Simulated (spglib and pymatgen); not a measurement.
# ErGe₂Ir: one structure

```
CELL_PARAMETERS angstrom
     -2.11550     4.40154     8.00422
      2.11550    -4.40154     8.00422
      2.11550     4.40154    -8.00422
ATOMIC_POSITIONS crystal
  Er 0.20559 0.20559 0.00000
  Er 0.79441 0.79441 0.00000
  Er 0.75940 0.00000 0.75940
  Er 0.24060 0.00000 0.24060
  Ge 0.54832 0.20138 0.34694
  Ge 0.45168 0.79862 0.65306
  Ge 0.85444 0.20138 0.65306
  Ge 0.14556 0.79862 0.34694
  Ge 0.07627 0.57627 0.50000
  Ge 0.92373 0.42373 0.50000
  Ge 0.42295 0.42295 0.00000
  Ge 0.57705 0.57705 0.00000
  Ir 0.10573 0.35508 0.75065
  Ir 0.89427 0.64492 0.24935
  Ir 0.60443 0.35508 0.24935
  Ir 0.39557 0.64492 0.75065
```

Q: Give the reciprocal lattice vectors (with 2π) and the volume of the Brillouin zone.

A: rows in 1/Å:
```
0.0000  0.7137  0.3925
1.4850  0.0000  0.3925
1.4850  0.7137  0.0000
```

Zone volume 0.8320 Å⁻³.

Q: Reduce the Γ-centred 6×6×6 Monkhorst–Pack mesh by symmetry and time reversal: how many points are left?

A: 46 of 216.

Coordinates from mp-18606 of the Materials Project (computed, not measured). By spglib and pymatgen, symprec 0.01 Å.
